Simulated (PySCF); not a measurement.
Gas-phase reaction: TaCl5 + O = TaOCl3 + Cl2

Energies from PySCF, thermal terms from the rigid-rotor harmonic-oscillator model, ideal gas at 1 bar. † marks an energy on the PBE0/def2-TZVP geometry and frequencies. Open shells (unrestricted): O (multiplicity 3); the rest are closed-shell singlets. Spin-orbit splitting is ignored; it lowers the true energy and changes the entropy of O. B3LYP is the form with VWN-RPA correlation. Ta: scalar-relativistic def2 core potential, no spin-orbit coupling.

B3LYP/def2-TZVP† gives ΔH°(298 K) = -262 kJ.

Q: What do HF/def2-TZVP†, ωB97X-V/def2-TZVP†, M06-2X/def2-TZVP† give?

A: HF/def2-TZVP†: -27 kJ; ωB97X-V/def2-TZVP†: -252 kJ; M06-2X/def2-TZVP†: -250 kJ. For scale, ΔH°(298 K) is -262 kJ at this level, -248 kJ at ωB97M-V/def2-TZVP†, and runs from -449 to -27 kJ over the 17 levels computed.
